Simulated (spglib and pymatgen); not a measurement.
```cif
data_Hf8K8O20
_chemical_formula_sum 'K8 Hf8 O20'
_space_group_name_H-M_alt 'Pnna'
_space_group_IT_number 52
_space_group_name_Hall '-P 2a 2bc'
_cell_length_a 5.78848
_cell_length_b 10.66755
_cell_length_c 8.66937
_cell_angle_alpha 90.000
_cell_angle_beta 90.000
_cell_angle_gamma 90.000
loop_
_atom_site_label
_atom_site_type_symbol
_atom_site_symmetry_multiplicity
_atom_site_Wyckoff_symbol
_atom_site_fract_x
_atom_site_fract_y
_atom_site_fract_z
_atom_site_occupancy
K1 K 8 e 0.06755 0.66689 0.07559 1
Hf1 Hf 8 e 0.96703 0.07644 0.15949 1
O1 O 8 e 0.62780 0.10630 0.05066 1
O2 O 4 c 0.25000 0.00000 0.25297 1
O3 O 4 c 0.25000 0.00000 0.67605 1
O4 O 4 d 0.00618 0.25000 0.25000 1
```

**Question.** Decompose the zone-centre vibrations into irreducible representations and say which are IR or Raman active.

**Answer.** Point group mmm, 36 atoms in the primitive cell, 108 modes. Γ = 12Ag + 13B1g + 15B2g + 14B3g + 12Au + 13B1u + 15B2u + 14B3u. Acoustic: B1u + B2u + B3u. IR active: 12B1u + 14B2u + 13B3u. Raman active: 12Ag + 13B1g + 15B2g + 14B3g. Silent: 12Au. (Labels as in phonopy's character tables, standard setting.)

**Question.** Which tensor components does the point group allow?

**Answer.** 
* **Point group**: mmm
* **Centre of inversion**: yes
* **Chiral (Sohncke) group**: no
* **Spontaneous polarisation**: forbidden
* **Dielectric tensor**: 3 independent; non-zero ε11, ε22, ε33
* **Piezoelectric tensor**: all zero
* **Elastic tensor**: 9 independent; non-zero C11, C12, C13, C22, C23, C33, C44, C55, C66

(Cartesian frame: a along x, b in the xy plane; Voigt indices.)

The structure is the DFT-relaxed one (GGA, GGA+U or r2SCAN) of Materials Project entry mp-1201301. (spglib and pymatgen; tolerance 0.01 Å.)
